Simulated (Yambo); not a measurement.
Material: Ba₂NCl (space group R-3m, No. 166) under isotropic strain of +2 % on all lattice vectors; a = b = c = 8.0471 Å, α = β = γ = 29.72° (4 atoms in the cell). The PBEsol cell relaxed from Materials Project entry mp-1018099 was given an isotropic strain of +2 % on all lattice vectors, and the atoms were relaxed again.

With norm-conserving PBEsol (Quantum ESPRESSO, 84 Ry, scalar-relativistic), the gap between the mesh's edge points (F → F) is 1.064 eV.

Problem. What does a G0W0 run in Yambo give for it (4×4×4 Γ-centred k mesh, 118 bands and a 6 Ry block in the screening, 118 bands in G with the Bruneval-Gonze terminator, plasmon pole fitted at 27.2 eV)?

Solution. The correction is 0.793 eV, giving 1.857 eV, 1.7 times the PBEsol value.  Convergence of the G0W0 settings was not tested. 

The structure is a Materials Project entry; no match was found in the copy of COD used, and its stability was not checked.
